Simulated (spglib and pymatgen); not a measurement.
Ce(AsRh)2: a form to analyse

```yaml
crystal:
  lattice:
    - [4.29570, 0.00000, 0.00000]
    - [0.00000, 4.29570, 0.00000]
    - [0.00000, 0.00000, 9.87584]
  atoms:
    - { symbol: Ce, position: [0.00000, 0.50000, 0.25413] }
    - { symbol: Ce, position: [0.50000, 0.00000, 0.74587] }
    - { symbol: As, position: [0.00000, 0.00000, 0.50000] }
    - { symbol: As, position: [0.50000, 0.50000, 0.50000] }
    - { symbol: As, position: [0.00000, 0.50000, 0.86324] }
    - { symbol: As, position: [0.50000, 0.00000, 0.13676] }
    - { symbol: Rh, position: [0.00000, 0.00000, 0.00000] }
    - { symbol: Rh, position: [0.50000, 0.50000, 0.00000] }
    - { symbol: Rh, position: [0.00000, 0.50000, 0.61828] }
    - { symbol: Rh, position: [0.50000, 0.00000, 0.38172] }
```

Give the reciprocal lattice vectors (with 2π) and the volume of the Brillouin zone.

rows in 1/Å:
```
1.4627  0.0000  0.0000
0.0000  1.4627  0.0000
0.0000  0.0000  0.6362
```

Zone volume 1.361 Å⁻³.

How many irreducible k-points remain of a Γ-centred 8×8×4 mesh, with time reversal?

45 of 256.

Coordinates from mp-1087498 of the Materials Project (computed, not measured). By spglib and pymatgen, symprec 0.01 Å.
